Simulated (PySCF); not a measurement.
Method: TPSSh-D3(BJ)/def2-TZVP // PBE-D3(BJ)/def2-SVP run with PySCF. All species are isolated molecules in the gas phase. One relaxed conformer stands for a flexible species; it need not be the lowest. 

Reference species: [Zr(Cl)4] (neutral, multiplicity 1).

```
Property                                                        Result
------------------------------------------------------------  --------
LUMO                                                          -3.21 eV
charge on the central atom (Mulliken)                           1.38 e
mean distance from the central atom to its bonded neighbours   2.334 Å
```

Changed species: [Zr(OH)4] (4 of 4 Cl replaced by OH; the reference has 0 of 4 Cl replaced by OH).

Question: What does the change do to the LUMO, charge on the central atom (Mulliken) and mean distance from the central atom to its bonded neighbours?

Answer: the LUMO goes up by 3.01 eV, to -0.20 eV; the charge on the central atom (Mulliken) goes up by 0.47 e, to 1.85 e; the mean distance from the central atom to its bonded neighbours falls by 0.395 Å, to 1.939 Å.
